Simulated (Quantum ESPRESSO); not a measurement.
# Quadrupole interaction in LiBr (changed cell)

```
LiBr
1.0
    4.13987     0.00000     0.00000
   -2.06994     3.58523     0.00000
    0.00000     0.00000     6.69329
Li Br
2 2
Direct
  0.66667   0.33333   0.88286
  0.33333   0.66667   0.38286
  0.66667   0.33333   0.49812
  0.33333   0.66667   0.99812
```
The cell was made here from a computed Materials Project entry: Li1 and its equivalents moved by 0.04 Å along (0.00, 0.00, 1.00), space group kept. The parent is LiBr in P6₃mc; whether this form has been observed was not checked. Stability against distortions was not tested.

Convention: |Vzz| is the largest principal value, η_Q = (Vxx − Vyy)/Vzz, |C_Q| = |eQVzz/h|. Cores are frozen. Against all-electron runs on small test molecules, this scheme's |Vzz| missed by −5 % on Br. Static lattice: thermal averaging is not included.

Quadrupole moments taken as inputs (sizes, barn, from the tables of PySCF and pymatgen): ⁷Li 0.0401, ⁷⁹Br 0.313.

### Question
What do the calculations give at each independent site (field gradients by the PAW reconstruction of the field gradient on a scalar-relativistic PBE ground state (a modified build of Quantum ESPRESSO, JTH datasets), 20 Ha, k-mesh 6×6×4 through Γ)?

### Answer
```csv
site,site symmetry,Vzz (10²¹ V/m²),η_Q,∣C_Q∣ (MHz)
"Li (atoms 1, 2)",3m,under 0.2,–,under 0.19 (⁷Li)
"Br (atoms 3, 4)",3m,-0.21,0.00,1.56 (⁷⁹Br)
```
